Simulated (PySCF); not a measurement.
C4H11B, SMILES BCCCC, singlet at its GFN2-xTB optimised geometry (Å):

```
16

B      0.4665     2.0429     0.0000
H     -0.1108     3.0608     0.0000
H      1.6358     2.0429     0.0000
C     -0.3503     0.7062    -0.0248
C      0.4437    -0.5937     0.1280
C     -0.4335    -1.8477     0.1260
C     -1.0828    -2.1244    -1.2253
H     -1.1381     0.7308     0.7356
H     -0.8927     0.6821    -0.9767
H      1.1756    -0.6687    -0.6790
H      0.9966    -0.5588     1.0697
H      0.1841    -2.7069     0.4001
H     -1.2107    -1.7461     0.8879
H     -0.3251    -2.1995    -2.0027
H     -1.7773    -1.3332    -1.4974
H     -1.6358    -3.0608    -1.1945
```

Calculation: B3LYP/def2-TZVP run with PySCF. Cells within 0.4 Å of a nucleus heavier than hydrogen are left out (blank, or x).

Map of the deformation density (molecule minus spherical neutral atoms) (e/bohr³) on the plane z = 0.0 Å:

```
|111111111111111111111111111|
|111111111111111111111111111|
|111111111111111111111111111|
|111111111111111111111111111|
|111111111111001111111111111|
|111111111110121111111111111|
|111111111111394111111111111|
|111111111111275232111111111|
|11111111110013xx88101111111|
|11111111100025x443011111111|
|111111111000374111111111111|
|111111111012xx2000111111111|
|111111111011x52000111111111|
|111111111000263000111111111|
|11111111100013x310011111111|
|11111111000014x310111111111|
|111111110000262000111111111|
|111111110012x31000111111111|
|111111110001x31001111111111|
|111111110000242001111111111|
|111111110000111011111111111|
|111111111000000011111111111|
|111111111111111111111111111|
|111111111111111111111111111|
|111111111111111111111111111|
|111111111111111111111111111|
|111111111111111111111111111|
```
Scale: ten equal steps from -0.016 (start of '0') to 0.118 (end of '9'), in the order '0123456789'; x runs from -5.50 to 5.50, y from -5.50 (bottom) to 5.50 (top).
